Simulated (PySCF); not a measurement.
Gas-phase reaction: N₂ + i-Si₄H₁₀ + 2 SiH₄ → 2 trisilylamine

Computed with PySCF and rigid-rotor harmonic-oscillator thermochemistry at 1 bar. † marks an energy on the PBE0/def2-TZVP geometry and frequencies; other levels use their own. CCSD(T) freezes the core. 6-31G* has spherical d functions here. All species are closed-shell singlets. CCSD(T) isn't extrapolated to the basis-set limit.

CCSD(T)/def2-SVP† gives ΔH°(298 K) = -270 kJ.

Question: What do HF/6-31G*, PBE0/def2-SVP†, LDA/def2-TZVP† give?

Answer: HF/6-31G*: -280 kJ; PBE0/def2-SVP†: -295 kJ; LDA/def2-TZVP†: -416 kJ. For scale, ΔH°(298 K) is -270 kJ at this level, -380 kJ at ωB97M-V/def2-TZVP†, and runs from -416 to -257 kJ over the 17 levels computed.
